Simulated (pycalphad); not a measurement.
# Phase fractions of Al-4.08Fe-0.45Cu (at.%)

Computed with pycalphad from the COST 507 light-alloy database (1999), at 1 atm. The data set is of 1999 and partly superseded. Not assessed as a whole: an extrapolation from subsystems, which can miss ternary compounds. Phase fractions are per mole of atoms.

| T (K) | liquid | AL13FE4 | fcc | ALCU_THETA |
|---|---|---|---|---|
| 1150 | 1.000 | - | - | - |
| 1100 | … | … | - | - |
| 1050 | … | … | - | - |
| 1000 | 0.889 | 0.111 | - | - |
| 950 | 0.866 | 0.134 | - | - |
| 900 | 0.006 | 0.171 | 0.823 | - |
| 850 | - | 0.172 | 0.828 | - |
| 800 | - | 0.172 | 0.828 | - |
| 750 | - | 0.173 | 0.827 | - |
| 700 | - | 0.173 | 0.827 | - |
| 650 | - | 0.173 | 0.826 | 0.001 |
| 600 | - | 0.173 | 0.820 | 0.007 |
| 550 | - | 0.173 | 0.817 | 0.010 |
| 500 | - | 0.173 | 0.815 | 0.012 |

### Question
Complete the blanks.

### Answer

- 1100, liquid: 0.965
- 1100, AL13FE4: 0.035
- 1050, liquid: 0.921
- 1050, AL13FE4: 0.079

Database names, with the compositions (at.%) that they take in these runs: AL13FE4: Al 76 Fe 24; ALCU_THETA: Al 67 Cu 33.
